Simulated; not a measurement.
Space group P-6m2 (No. 187); a = b = 3.6107 Å, c = 3.3054 Å, α = β = 90.00°, γ = 120.00°

```csv
atom,site,symmetry,x,y,z
Mg,1a,-6m2,0.0000,0.0000,0.0000
S,1f,-6m2,0.6667,0.3333,0.5000
```

Which reflections appear in the electron diffraction pattern down [001]?

one of each Friedel pair, out to 0.85 1/Å (kinematic intensities, thin crystal, no double diffraction; above 0.5 % of the strongest):

| hkl | g (1/Å) | d (Å) | I (%) |
|---|---|---|---|
| 100 | 0.320 | 3.127 | 85 |
| 1 -1 0 | 0.320 | 3.127 | 85 |
| 010 | 0.320 | 3.127 | 85 |
| 2 -1 0 | 0.554 | 1.805 | 100 |
| 110 | 0.554 | 1.805 | 100 |
| 1 -2 0 | 0.554 | 1.805 | 100 |
| 200 | 0.640 | 1.563 | 19 |
| 2 -2 0 | 0.640 | 1.563 | 19 |
| 020 | 0.640 | 1.563 | 19 |
| 3 -1 0 | 0.846 | 1.182 | 8.7 |
| 3 -2 0 | 0.846 | 1.182 | 8.7 |
| 210 | 0.846 | 1.182 | 8.7 |
| 2 -3 0 | 0.846 | 1.182 | 8.7 |
| 120 | 0.846 | 1.182 | 8.7 |
| 1 -3 0 | 0.846 | 1.182 | 8.7 |

Cell and atoms are relaxed ones (PBE, not spin-polarised, no dispersion term). These elements were put into this structure type; it need not be a real phase. By spglib and pymatgen, symprec 0.01 Å.
